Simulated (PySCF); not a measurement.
Gas-phase reaction: GeCl4 + 2 Ge2H6 ⇌ 2 GeH2Cl2 + Ge3H8

Energies from PySCF, thermal terms from the rigid-rotor harmonic-oscillator model, ideal gas at 1 bar. † marks an energy on the PBE0/def2-TZVP geometry and frequencies; other levels use their own. MP2 freezes the core. 6-31G* has spherical d functions here. All species are closed-shell singlets. Ge: all electrons, no relativistic terms. MP2 isn't extrapolated to the basis-set limit.

MP2/def2-SVP† gives ΔH°(298 K) = -3 kJ.

Problem. What do HF/6-31G*, r2SCAN/def2-TZVP†, ωB97X-V/def2-TZVP† give?

Solution. HF/6-31G*: -32 kJ; r2SCAN/def2-TZVP†: -10 kJ; ωB97X-V/def2-TZVP†: -13 kJ. For scale, ΔH°(298 K) is -3 kJ at this level, -11 kJ at ωB97M-V/def2-TZVP†, and runs from -32 to -3 kJ over the 18 levels computed.
